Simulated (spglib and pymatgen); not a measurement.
Space group P4/mmm (No. 123); a = b = 3.503 Å, c = 6.992 Å, α = β = γ = 90.00°

| atom | site | symmetry | x | y | z |
|---|---|---|---|---|---|
| Ga | 1a | 4/mmm | 0.0000 | 0.0000 | 0.0000 |
| Si | 1b | 4/mmm | 0.0000 | 0.0000 | 0.5000 |
| Ni | 1c | 4/mmm | 0.5000 | 0.5000 | 0.0000 |
| Ni | 1d | 4/mmm | 0.5000 | 0.5000 | 0.5000 |
| Ni | 4i | 2mm. | 0.0000 | 0.5000 | 0.2584 |

The cell is strained by -2 % along [100]; perpendicular directions and fractional coordinates are kept.

Problem. What space group results, and how do the sites split?

Solution. Orthorhombic, point group mmm (order 8, from 16), Pearson symbol oP8. (No energy is implied.) Sites in one of the equivalent settings:

Space group Pmmm (No. 47); a = 3.433 Å, b = 3.503 Å, c = 6.992 Å, α = 90.00°, β = 90.00°, γ = 90.00°

```tsv
atom	site	symmetry	x	y	z
Ga	1a	mmm	0.0000	0.0000	0.0000
Si	1c	mmm	0.0000	0.0000	0.5000
Ni	1f	mmm	0.5000	0.5000	0.0000
Ni	1h	mmm	0.5000	0.5000	0.5000
Ni	2s	mm2	0.5000	0.0000	0.2584
Ni	2r	mm2	0.0000	0.5000	0.2584
```

The structure is the DFT-relaxed one (GGA, GGA+U or r2SCAN) of Materials Project entry mp-1224834. By spglib and pymatgen, symprec 0.01 Å.
